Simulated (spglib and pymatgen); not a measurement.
Simulated powder pattern, Cu Kα, λ = 1.54184 Å (kinematic, ideal powder, no thermal factors, no anomalous dispersion; the 14 strongest lines at most, above 1 %, up to 2θ = 90°):

```tsv
2θ (°)	I/Imax (%)
27.38	3.8
32.57	1.4
37.79	24
40.40	27
43.06	100
56.50	14
68.23	16
75.29	18
80.72	2.4
82.39	18
84.17	13
87.34	2.7
```

To which candidate does the pattern belong?
(A) ZnPd3, Pm-3m (No. 221), a = b = c = 3.8769 Å, α = β = γ = 90.00°
(B) Nb3Pd, Cmmm (No. 65), a = 3.4452 Å, b = 4.4347 Å, c = 9.0767 Å, α = β = γ = 90.00°
(C) Ge9Pd25, P-3 (No. 147), a = b = 7.4091 Å, c = 10.6619 Å, α = β = 90.00°, γ = 120.00°
(D) ZnPd3, P6₃/mmc (No. 194), a = b = 5.4982 Å, c = 4.4657 Å, α = β = 90.00°, γ = 120.00°

D, ZnPd3, P6₃/mmc (No. 194), a = b = 5.4982 Å, c = 4.4657 Å, α = β = 90.00°, γ = 120.00°

Other candidates: Ge9Pd25, DFT-relaxed, Materials Project mp-15843; ZnPd3, DFT-relaxed, Materials Project mp-1187913; Nb3Pd, DFT-relaxed, Materials Project mp-1220635.

The structure is the DFT-relaxed one (GGA, GGA+U or r2SCAN) of Materials Project entry mp-971909. Analysis: spglib and pymatgen, 0.01 Å.
